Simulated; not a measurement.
Some atoms of an NVE trajectory of Li (bcc), cell Li54, with the crystal as the starting point, held near 2 GPa [in the run: it stayed crystalline; mean temperature 329 K (target 300 K); density 0.62 g/cm³, volume -13 % from the start crystal's]; time step 1.5 fs, velocity Verlet. All values below come from PBE (plane waves, PAW). On the run's last frame a denser k-mesh moved the forces by 0.016 eV/Å rms, the static pressure by -0.01 GPa and the free energy by -10 meV/atom, which is about how far such values are converged.

| atom | mass (u) | x y z (Å) | v (Å/fs) | F (eV/Å) |
|---|---|---|---|---|
| Li7 | 6.940 | -0.40441 3.06146 0.09233 | -0.003048 -0.006858 0.002662 | 0.2690 -0.1356 -0.3610 |
| Li13 | 6.940 | -0.14963 6.30939 -0.39582 | 0.006009 0.010633 0.002934 | 0.1953 0.3476 0.0923 |
| Li30 | 6.940 | 4.74150 4.74754 7.60413 | 0.004682 0.007099 -0.000042 | 0.0193 -0.1257 0.2350 |
| Li35 | 6.940 | 2.59076 5.88220 6.34522 | -0.009537 -0.001085 -0.001809 | 0.3682 0.5597 0.0437 |
| Li40 | 6.940 | 8.14573 1.63493 4.15019 | 0.000078 0.004852 0.003088 | -0.3577 -0.4393 0.4322 |
| Li41 | 6.940 | 6.51001 -0.26544 6.14293 | 0.016666 0.000421 -0.004983 | -0.0121 0.1192 0.0126 |
| Li52 | 6.940 | 8.24113 8.40203 4.56798 | -0.001372 -0.003997 -0.003304 | 0.0123 -0.3025 -0.1624 |
| Li53 | 6.940 | 6.57740 6.37351 6.30345 | -0.004501 0.005290 -0.000040 | -0.0443 -0.0809 -0.3116 |

Q: Give their positions one step later.

A: x' = x + vΔt + FΔt²/(2m), with 1 eV/(Å·u) = 0.0096485 Å/fs².
```json
[
 {"atom": "Li7", "x' y' z' (Å)": "-0.40856 3.05096 0.09576"},
 {"atom": "Li13", "x' y' z' (Å)": "-0.14031 6.32588 -0.39127"},
 {"atom": "Li30", "x' y' z' (Å)": "4.74855 4.75799 7.60444"},
 {"atom": "Li35", "x' y' z' (Å)": "2.57704 5.88145 6.34258"},
 {"atom": "Li40", "x' y' z' (Å)": "8.14529 1.64152 4.15549"},
 {"atom": "Li41", "x' y' z' (Å)": "6.53499 -0.26463 6.13547"},
 {"atom": "Li52", "x' y' z' (Å)": "8.23910 8.39556 4.56277"},
 {"atom": "Li53", "x' y' z' (Å)": "6.57058 6.38132 6.30290"}
]
```
